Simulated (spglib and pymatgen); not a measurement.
**CaIr₂ in Fd-3m**

Space group Fd-3m, origin choice 1 (No. 227); a = 7.542 Å, b = 7.542 Å, c = 7.542 Å, α = 90.00°, β = 90.00°, γ = 90.00°

```csv
atom,site,symmetry,x,y,z
Ca,8a,-43m,0.0000,0.0000,0.0000
Ir,16d,.-3m,0.6250,0.6250,0.6250
```

Task: List all atoms of the conventional cell.

Result: 24 atoms, in fractional coordinates:

| atom | x | y | z |
|---|---|---|---|
| Ca | 0.0000 | 0.0000 | 0.0000 |
| Ca | 0.0000 | 0.5000 | 0.5000 |
| Ca | 0.2500 | 0.2500 | 0.2500 |
| Ca | 0.2500 | 0.7500 | 0.7500 |
| Ca | 0.5000 | 0.0000 | 0.5000 |
| Ca | 0.5000 | 0.5000 | 0.0000 |
| Ca | 0.7500 | 0.2500 | 0.7500 |
| Ca | 0.7500 | 0.7500 | 0.2500 |
| Ir | 0.1250 | 0.1250 | 0.6250 |
| Ir | 0.1250 | 0.3750 | 0.8750 |
| Ir | 0.1250 | 0.6250 | 0.1250 |
| Ir | 0.1250 | 0.8750 | 0.3750 |
| Ir | 0.3750 | 0.1250 | 0.8750 |
| Ir | 0.3750 | 0.3750 | 0.6250 |
| Ir | 0.3750 | 0.6250 | 0.3750 |
| Ir | 0.3750 | 0.8750 | 0.1250 |
| Ir | 0.6250 | 0.1250 | 0.1250 |
| Ir | 0.6250 | 0.3750 | 0.3750 |
| Ir | 0.6250 | 0.6250 | 0.6250 |
| Ir | 0.6250 | 0.8750 | 0.8750 |
| Ir | 0.8750 | 0.1250 | 0.3750 |
| Ir | 0.8750 | 0.3750 | 0.1250 |
| Ir | 0.8750 | 0.6250 | 0.8750 |
| Ir | 0.8750 | 0.8750 | 0.6250 |

Coordinates from mp-570436 of the Materials Project (computed, not measured). By spglib and pymatgen, symprec 0.01 Å.
